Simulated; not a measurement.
## LiTaO3: one structure

Space group Pm-3m (No. 221); a = b = c = 3.9579 Å, α = β = γ = 90.00°

```csv
atom,site,symmetry,x,y,z
Li,1a,m-3m,0.0000,0.0000,0.0000
Ta,1b,m-3m,0.5000,0.5000,0.5000
O,3c,4/mm.m,0.0000,0.5000,0.5000
```

Task: List the strongest reflections for Mo Kα radiation (λ = 0.71073 Å).

Result: Simulated powder pattern, Mo Kα, λ = 0.71073 Å (kinematic, ideal powder, no thermal factors, no anomalous dispersion; the 30 strongest lines at most, above 1 %, up to 2θ = 45°):

```csv
2θ (°),d (Å),I/Imax (%),hkl
10.30,3.958,100,(100)
14.59,2.799,67,(110)
17.89,2.285,15,(111)
20.69,1.979,26,(200)
23.16,1.770,51,(210)
25.41,1.616,33,(211)
29.42,1.399,18,(220)
31.25,1.319,26,(221)+(300)
32.99,1.252,15,(310)
34.65,1.193,8.9,(311)
36.24,1.143,5.9,(222)
37.78,1.098,11,(320)
39.26,1.058,18,(321)
42.10,0.989,2.6,(400)
43.46,0.960,14,(410)+(322)
44.78,0.933,8.5,(411)+(330)
```

Relaxed structure: PBE, not spin-polarised, no dispersion term. This is a model phase: the elements were set into a structure type, and it need not exist. By spglib and pymatgen, symprec 0.01 Å.
